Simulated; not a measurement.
Checking a run of the unnamed code on FeO (I4/mmm, 4 atoms in the cell). The aim is a self-consistent single point with DFT, LDA (PW92), plane waves, default PAW files made with PBE.

Cell that was meant: a = 3.0780 Å, b = 3.0780 Å, c = 5.2563 Å, α = 102.67°, β = 102.67°, γ = 62.73°.

Part of the input:

Input for the unnamed code:
```yaml
    - { symbol: Fe, position_ang: [0.000000, 0.000000, 0.000000], spin: 4.0 }
    - { symbol: O, position_ang: [3.604791, 0.000000, 1.270014] }
    - { symbol: O, position_ang: [0.301712, 0.000000, 3.810042] }
basis:
  ecutrho_ratio: 2
kpoints:
  mp_grid:
    grid: [10, 10, 5]
```

Output (repeated stretches shortened):

```
WARN basis.ecutwfc = 420 eV, the default
WARN basis.ecutrho_ratio = 2 (ecutrho = 840 eV) is below the records' recommended cutoff
   [... lines left out ...]
PAW frozen core: O, regenerated for the run's functional, and the local potential with it
Initial density: superposition of atomic densities (chi_scale 0.1, normalization cell, long waves kept (reshape's long-wave potential 0.00 eV rms))
Starting moments: Σ|m| = 8 μB on 2 of 4 sites
Initial wavefunctions: pseudopotential atomic-orbital guess
Eigensolver: davidson
Functional: x = slater, c = lda
SCF iter   1: F=—  HF=-9947.830145 eV  |F-HF|=—  |Δ(HF+E_count)|=         —  Δρ=1.03e-1 (↑5.94e-2 ↓1.03e-1)  dr2=8.98e0  dr2_m=3.22e-1  M=7.302 μB ∫|m|=7.304 μB  β_m=0.30  ethr=3.10e-3  ⟨swp⟩=5.0  Hψ=30988  notcnv=0  defer=16
Mixer restart at iter 1: flushing history
all-band conjugate gradients solve this SCF's bands
preconditioner: auto → Kerker (q_TF=auto, 2.741 Å⁻¹)
   [... lines left out ...]
SCF iter  11: F=—  HF=-9948.035205 eV  |F-HF|=—  |Δ(HF+E_count)|=   3.29e-8  Δρ=4.45e-6 (↑2.22e-6 ↓4.45e-6)  dr2=1.17e-8  dr2_m=7.17e-10  M=7.975 μB ∫|m|=7.991 μB  β_m=0.96  ethr=5.33e-10  ⟨swp⟩=2.0  Hψ=12563  notcnv=0  defer=391
SCF iter  12: F=-9948.035205 eV  HF=-9948.035205 eV  |F-HF|=1.98e-10  |Δ(HF+E_count)|=   1.41e-9  Δρ=5.43e-7 (↑3.51e-7 ↓5.43e-7)  dr2=2.74e-10  dr2_m=8.10e-12  M=7.975 μB ∫|m|=7.991 μB  ethr=2.67e-11  ⟨swp⟩=6.6  Hψ=32894  notcnv=0
SCF 1 converged in 12 iterations: F = -9948.035205 eV  dr2 = 2.74e-10
WARN: an SCF from antiferromagnetic starting moments (-4.00, 4.00, 0.00, 0.00 Bohr magnetons, atom by atom) was not made, by what the run has read of turns of …
   [... lines left out ...]
Absolute magnetization: 7.9909 μB (∫|ρ↑−ρ↓|, with the PAW one-centre terms)
Free energy (F): -9948.035205 eV
Fermi energy:    12.907177 eV
   [... lines left out ...]
  P = ⅓ Tr σ = -21.7746 GPa (-217.746 kbar)
  The stress holds the Pulay correction, which leaves out the density cutoff's part. Without it, at fixed plane waves, as pw.x and ABINIT print it …
settings of this run that can trade accuracy for cost: basis.ecutrho_ratio < 4. Do not mix this run's numbers with those of runs without the same settings …
```

Q: Is this run sound? If not, what is wrong?

A: The run is not sound. The fault is a density cutoff or grid that is too coarse. The density and potential grid has to resolve products of orbitals and any augmentation charge. To fix it, restore the density cutoff. The run converged in 12 iterations without an error; against the sound input the free energy falls by 2.8 meV/atom, the pressure goes from -22.33 to -21.77 GPa and the size of the net moment stays at 1.99 μB/atom. The full log also holds (shortened here): “WARN basis.ecutrho_ratio = 2 (ecutrho = 840 eV) is below the records' recommended cutoff”. At a fixed set of plane waves, without the program's Pulay estimate, the pressure is -22.64 GPa against -23.19 GPa.

An input that runs soundly differs in these lines (not the only fix; some lines may just follow from the change or write a value another way):
```diff
-basis:
-  ecutrho_ratio: 2
```

With that input, the run converged in 12 iterations: free energy E − TS (on the zero of these files) -9948.0239 eV; Fermi level (on the code's own zero) 12.91 eV; pressure -22.33 GPa; size of the cell's spin moment 7.98 μB (DFT, LDA (PW92), plane waves, default PAW files made with PBE).

On the sound input: the starting cell comes from a database of computed structures (which also holds hypothetical and non-ambient phases and stackings), without a prior relaxation at this level. The magnetic order is the one reached from the typed start; others were not searched systematically. The program warned that, by what it read of turns of the moments, another magnetic order lies lower. With a pressure of about -22 GPa the cell is away from its equilibrium volume at this level. The unnamed code's pressure includes its estimate of the finite-basis (Pulay) stress. Without the estimate this run gives -23.19 GPa.
